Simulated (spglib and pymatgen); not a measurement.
# PmBi3: one structure

Space group P6₃/mmc (No. 194); a = 6.8969 Å, b = 6.8969 Å, c = 6.0018 Å, α = 90.00°, β = 90.00°, γ = 120.00°

```
atom  site  symmetry       x       y       z
----  ----  --------  ------  ------  ------
Pm      2d      -6m2  0.6667  0.3333  0.2500
Bi      6h       mm2  0.1749  0.3498  0.2500
```

Question: List the spots of the zero-order Laue zone for the beam along [210].

Answer: one of each Friedel pair, out to 1.00 1/Å (kinematic intensities, thin crystal, no double diffraction; above 0.5 % of the strongest):

```
hkl      g (1/Å)  d (Å)  I (%)
-------  -------  -----  -----
002        0.333  3.001    100
2 -4 0     0.580  1.724     40
004        0.666  1.500     32
2 -4 2     0.669  1.495     30
2 -4 -2    0.669  1.495     30
2 -4 4     0.883  1.132     17
2 -4 -4    0.883  1.132     17
006        1.000  1.000     13
```

Structure: Materials Project mp-1186548, relaxed with DFT. By spglib and pymatgen, symprec 0.01 Å.
